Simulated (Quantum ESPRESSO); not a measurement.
**Quantum ESPRESSO run on MgCd2 (P1, 6 atoms in the cell): self-consistent single point**

Method of the run: LDA (PZ), GBRV 1.5 ultrasoft (LDA) pseudopotentials (plane waves; Quantum ESPRESSO).

This input was run:

```fortran
&CONTROL
  calculation = 'scf'
  prefix = 'run'
  outdir = './work'
  pseudo_dir = './'
  tprnfor = .true.
  tstress = .true.
/
&SYSTEM
  ibrav = 0
  nat = 6
  ntyp = 2
  ecutwfc = 40
  ecutrho = 200
  occupations = 'smearing'
  smearing = 'fd'
  degauss = 0.0036749
/
&ELECTRONS
  conv_thr = 1.0d-10
  mixing_beta = 0.5
/
ATOMIC_SPECIES
Mg    24.3050  mg_lda_v1.4.uspp.F.UPF
Cd   112.4140  cd_lda_v1.uspp.F.UPF
CELL_PARAMETERS {angstrom}
   5.4131700000     0.0000000000     0.0000000000
  -2.7065850000     4.6879430000     0.0000000000
   0.0000000000     0.0000000000     5.0079100000
ATOMIC_POSITIONS {crystal}
Mg    0.3253260000    0.6721660000    0.5008060000
Mg    0.6584340000    0.3224070000    0.5098060000
Cd    0.6618360000    0.6429330000   -0.0015080000
Cd   -0.0052530000    0.3334750000   -0.0035800000
Cd    0.3409540000    0.0205390000    0.0059750000
Cd    0.0187030000    0.0084800000    0.4885020000
K_POINTS {automatic}
4 4 4  0 0 0
```

Output (repeated stretches shortened):

```
     G-vector sticks info
     --------------------
     sticks:   dense  smooth     PW     G-vecs:    dense   smooth      PW
     Sum        1429    1159    337                40951    29385    4593

     bravais-lattice index     =            0
     lattice parameter (alat)  =      10.2294  a.u.
     unit-cell volume          =     857.6046 (a.u.)^3
     number of atoms/cell      =            6
     number of atomic types    =            2
     number of electrons       =        68.00
     number of Kohn-Sham states=           41
     kinetic-energy cutoff     =      40.0000  Ry
     charge density cutoff     =     200.0000  Ry
     scf convergence threshold =      1.0E-10
     mixing beta               =       0.5000
     number of iterations used =            8  plain     mixing
     Exchange-correlation= SLA  PZ   NOGX NOGC
                           (   1   1   0   0   0   0   0)

     crystal axes: (cart. coord. in units of alat)
               a(1) = (   1.000000   0.000000   0.000000 )
               a(2) = (  -0.500000   0.866025   0.000000 )
               a(3) = (   0.000000   0.000000   0.925134 )

     reciprocal axes: (cart. coord. in units 2 pi/alat)
               b(1) = (  1.000000  0.577350 -0.000000 )
               b(2) = (  0.000000  1.154700  0.000000 )
               b(3) = (  0.000000 -0.000000  1.080924 )

     ./mg_lda_v1.4.uspp.F.UPF
     Pseudo is Ultrasoft, Zval = 10.0
     Using radial grid of  821 points,  7 beta functions with:
     Q(r) pseudized with  8 coefficients,  rinner =    1.200   1.200   1.200
                                                       1.200   1.200

     ./cd_lda_v1.uspp.F.UPF
     Pseudo is Ultrasoft + core correction, Zval = 12.0
     Using radial grid of  889 points,  6 beta functions with:
     Q(r) pseudized with  6 coefficients,  rinner =    1.000   1.000   1.000
                                                       1.000   1.000

     atomic species   valence    mass     pseudopotential
     Mg               10.00    24.30500     Mg( 1.00)
     Cd               12.00   112.41400     Cd( 1.00)

     No symmetry found

   Cartesian axes

     site n.     atom                  positions (alat units)
         1        Mg     tau(   1) = (  -0.0107570   0.5821129   0.4633129  )
         2        Mg     tau(   2) = (   0.4972305   0.2792127   0.4716391  )
         3        Cd     tau(   3) = (   0.3403695   0.5567963  -0.0013951  )
         4        Cd     tau(   4) = (  -0.1719905   0.2887978  -0.0033120  )
         5        Cd     tau(   5) = (   0.3306845   0.0177873   0.0055277  )
         6        Cd     tau(   6) = (   0.0144630   0.0073439   0.4519300  )

     number of k points=    36  Fermi-Dirac smearing, width (Ry)=  0.0037
                       cart. coord. in units 2pi/alat
        k(    1) = (   0.0000000   0.0000000   0.0000000), wk =   0.0312500
        k(    2) = (   0.0000000   0.0000000   0.2702310), wk =   0.0625000
        k(    3) = (   0.0000000   0.0000000  -0.5404620), wk =   0.0312500
   [... 33 lines left out ...]

     Dense  grid:    40951 G-vectors     FFT dimensions: (  48,  48,  45)

     Smooth grid:    29385 G-vectors     FFT dimensions: (  45,  45,  40)

     Initial potential from superposition of free atoms

     starting charge      65.3995, renormalised to      68.0000

     negative rho (up, down):  8.061E-02 0.000E+00

     Self-consistent Calculation

     iteration #  1     ecut=    40.00 Ry     beta= 0.50
     Davidson diagonalization with overlap
     ethr =  1.00E-02,  avg # of iterations =  4.1

     negative rho (up, down):  7.713E-02 0.000E+00

     total energy              =    -708.01755832 Ry
     estimated scf accuracy    <       1.06849738 Ry

     iteration #  2     ecut=    40.00 Ry     beta= 0.50
     Davidson diagonalization with overlap
     ethr =  1.57E-03,  avg # of iterations =  2.1

     negative rho (up, down):  7.848E-02 0.000E+00

     total energy              =    -708.23079872 Ry
     estimated scf accuracy    <       0.03853476 Ry

     iteration #  3     ecut=    40.00 Ry     beta= 0.50
     Davidson diagonalization with overlap
     c_bands:  1 eigenvalues not converged
     ethr =  5.67E-05,  avg # of iterations =  7.7

     negative rho (up, down):  7.895E-02 0.000E+00

     total energy              =    -708.23448740 Ry
     estimated scf accuracy    <       0.00627363 Ry

   [... 6 blocks of this kind left out ...]

     iteration # 10     ecut=    40.00 Ry     beta= 0.50
     Davidson diagonalization with overlap
     ethr =  4.02E-12,  avg # of iterations =  5.5

     negative rho (up, down):  7.963E-02 0.000E+00

     total energy              =    -708.23498427 Ry
     estimated scf accuracy    <          4.2E-10 Ry

     iteration # 11     ecut=    40.00 Ry     beta= 0.50
     Davidson diagonalization with overlap
     ethr =  6.24E-13,  avg # of iterations =  3.6

     negative rho (up, down):  7.963E-02 0.000E+00

     End of self-consistent calculation

          k = 0.0000 0.0000 0.0000 (  3649 PWs)   bands (ev):

   -66.0309 -65.9521 -33.4669 -33.4634 -33.4610 -33.3882 -33.3861 -33.3834
     0.2455   0.3897   0.4288   0.5324   0.6141   0.6185   0.6347   0.6800
     0.7378   0.7869   0.8148   0.8713   0.9251   1.0759   1.0888   1.1474
     1.1818   1.2074   1.2416   1.3085   1.3420   7.5024   8.0119   8.3530
     8.5518   9.1192   9.2619   9.4093   9.6301  13.9304  14.0595  14.3597
    14.6443

          k = 0.0000 0.0000 0.2702 (  3679 PWs)   bands (ev):

   -66.0309 -65.9521 -33.4669 -33.4634 -33.4610 -33.3882 -33.3862 -33.3833
     0.2640   0.4168   0.4405   0.4617   0.6413   0.6699   0.6952   0.7202
     0.7480   0.7949   0.8390   0.8695   0.8831   0.9873   1.0026   1.1952
     1.2189   1.2377   1.2991   1.3441   1.5601   5.0348   8.6654   8.9039
     9.2620   9.5332   9.7326   9.8211  11.7211  11.7854  11.9149  12.7541
    12.8933

   [... 34 blocks of this kind left out ...]

     the Fermi energy is     9.6743 ev

!    total energy              =    -708.23498427 Ry
     estimated scf accuracy    <          3.7E-11 Ry
     smearing contrib. (-TS)   =      -0.00052347 Ry
     internal energy E=F+TS    =    -708.23446079 Ry

     The total energy is F=E-TS. E is the sum of the following terms:
     one-electron contribution =    -274.31770285 Ry
     hartree contribution      =     181.03359437 Ry
     xc contribution           =    -188.67668845 Ry
     ewald contribution        =    -426.27366386 Ry

     convergence has been achieved in  11 iterations

     negative rho (up, down):  7.963E-02 0.000E+00

     Forces acting on atoms (cartesian axes, Ry/au):

     atom    1 type  1   force =     0.00614810   -0.00403719    0.00009217
     atom    2 type  1   force =     0.00289931    0.00681040   -0.00408796
     atom    3 type  2   force =    -0.00184152    0.01629316    0.00120964
     atom    4 type  2   force =     0.00548871   -0.00402648    0.00084470
     atom    5 type  2   force =    -0.00319237   -0.01183484   -0.00292509
     atom    6 type  2   force =    -0.00950223   -0.00320506    0.00486654

     Total force =     0.026945     Total SCF correction =     0.000025

     negative rho (up, down):  7.963E-02 0.000E+00
          total   stress  (Ry/bohr**3)                   (kbar)     P=      -34.76
  -0.00030534   0.00000081  -0.00000717          -44.92        0.12       -1.05
   0.00000081  -0.00027895  -0.00000157            0.12      -41.04       -0.23
  -0.00000717  -0.00000157  -0.00012454           -1.05       -0.23      -18.32

   JOB DONE.
```

The run converged in 11 iterations.

The starting cell comes from a database of computed structures (which also holds hypothetical and non-ambient phases and stackings), without a prior relaxation at this level. Its atoms were displaced at random from the sites of space group no. 189. With a pressure of about -3 GPa the cell is away from its equilibrium volume at this level.

Cost on one core of a shared machine: roughly 3 min.
